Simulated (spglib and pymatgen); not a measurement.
Simulated powder pattern, Cu Kα1, λ = 1.54056 Å (kinematic, ideal powder, no thermal factors, no anomalous dispersion; the 14 strongest lines at most, above 1 %, up to 2θ = 90°):

```
2θ (°)  I/Imax (%)
------  ----------
9.33           100
18.72           13
19.35           25
19.47           31
20.20           17
21.23           27
22.73           17
24.97           17
27.18           13
28.25           63
35.64           32
36.00           32
36.11           32
40.00           12
```

### Question
To which candidate does the pattern belong?
A) Al2Si2H4O9, P1 (No. 1), a = 5.2130 Å, b = 7.4788 Å, c = 9.0515 Å, α = 88.21°, β = 89.73°, γ = 75.03°
B) Al2Si2H4O9, Cc (No. 9), a = 9.0497 Å, b = 5.2327 Å, c = 14.9032 Å, α = γ = 90.00°, β = 99.21°
C) Al2Si2H4O9, Cc (No. 9), a = 5.2152 Å, b = 9.0575 Å, c = 14.5899 Å, α = γ = 90.00°, β = 96.42°
D) Mg3Si4H2O12, P-1 (No. 2), a = 5.3283 Å, b = 5.3413 Å, c = 9.6234 Å, α = 79.82°, β = 84.10°, γ = 60.14°

### Answer
D, Mg3Si4H2O12, P-1 (No. 2), a = 5.3283 Å, b = 5.3413 Å, c = 9.6234 Å, α = 79.82°, β = 84.10°, γ = 60.14°

Other candidates: Al2Si2H4O9, DFT-relaxed, Materials Project mp-541152; Al2Si2H4O9, DFT-relaxed, Materials Project mp-721216; Al2Si2H4O9, DFT-relaxed, Materials Project mp-1198588.

Coordinates from mp-696497 of the Materials Project (computed, not measured). By spglib and pymatgen, symprec 0.01 Å.
